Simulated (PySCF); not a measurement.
Gas-phase reaction: GaNH2 + 2 HCl + 2 NH2 → GaCl2NH2 + 2 NH3

Energies from PySCF, thermal terms from the rigid-rotor harmonic-oscillator model, ideal gas at 1 bar. † marks an energy on the PBE0/def2-TZVP geometry and frequencies; other levels use their own. MP2 and CCSD(T) freeze the core. 6-31G* has spherical d functions here. Open shells (unrestricted): NH2 (multiplicity 2); the rest are closed-shell singlets. B3LYP is the form with VWN-RPA correlation. Ga: all electrons, no relativistic terms. GaNH2, GaCl2NH2: computed as isolated molecules; such fragments, hydroxides, amides, oligomers or adducts are transient or little studied in the gas. MP2 isn't extrapolated to the basis-set limit. CCSD(T) isn't extrapolated to the basis-set limit. Warning, point group unlike the PBE0 one: GaCl2NH2 (B3LYP/6-31G*).

```tsv
level	ΔH°(298 K), kJ
B3LYP/6-31G*	…
B3LYP/def2-TZVP†	-660
BLYP/def2-TZVP†	…
CCSD(T)/def2-SVP†	…
M06-2X/def2-TZVP†	-743
MP2/def2-SVP†	…
PBE/def2-TZVP†	-694
PBE0/def2-TZVP	-703
r2SCAN/def2-TZVP†	-700
ωB97M-V/def2-TZVP†	-712
```

Task: Complete the blanks.

Result: 
- B3LYP/6-31G*, ΔH°(298 K), kJ: -656
- BLYP/def2-TZVP†, ΔH°(298 K), kJ: -636
- CCSD(T)/def2-SVP†, ΔH°(298 K), kJ: -689
- MP2/def2-SVP†, ΔH°(298 K), kJ: -747
